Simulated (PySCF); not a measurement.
Gas-phase reaction: 6 H3SiCCH + C3H8 ⇌ 2 c-Si3H6 + 5 C3H4 (allene)

Method: PySCF energies plus ideal-gas RRHO corrections (1 bar). † marks an energy on the PBE0/def2-TZVP geometry and frequencies; other levels use their own. All species are closed-shell singlets. c-Si3H6: computed as isolated molecules; such fragments, hydroxides, amides, oligomers or adducts are transient or little studied in the gas.

PBE0/def2-TZVP gives ΔH°(298 K) = -24 kJ.

Question: What do M06-2X/def2-TZVP†, HF/def2-TZVP†, LDA/def2-TZVP† give?

Answer: M06-2X/def2-TZVP†: 130 kJ; HF/def2-TZVP†: 280 kJ; LDA/def2-TZVP†: -144 kJ. For scale, ΔH°(298 K) is -24 kJ at this level, 126 kJ at ωB97M-V/def2-TZVP†, and runs from -144 to 390 kJ over the 20 levels computed († marks an energy on the PBE0/def2-TZVP geometry).
